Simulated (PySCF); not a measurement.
HfOBr, SMILES [O]=[Hf][Br] (connectivity only; charge and spin as stated), neutral, multiplicity 2. The structure is a stationary point at PBE-D3(BJ)/def2-TZVP. The multiplicity is an assumed one; other spin states were not compared. The def2 effective core potentials stand for the cores of Hf; spin–orbit coupling is left out.

The numbers are results of PBE-D3(BJ)/def2-TZVP (PySCF 2.14.0), not measurements.

Harmonic wavenumbers (cm⁻¹): 147, 243, 920. Rotational constants (GHz): 13.33, 1.329, 1.209; symmetry number 1.

Problem. Work out the zero-point energy and the ideal-gas rigid-rotor harmonic-oscillator thermochemistry at 298.15 K and 1 atm.

Solution. ZPE = ½ Σ hcν = ½ × 1310 cm⁻¹ = 7.84 kJ/mol. H − E(el) = 20.89 kJ/mol. Entropy in J/(mol K): translation 178.77, rotation 113.42, vibration 19.31, spin 5.76, total 317.26. G − E(el) = -73.71 kJ/mol. Cp = 50.64 J/(mol K). Modes under 150 cm⁻¹ make the vibrational entropy uncertain.
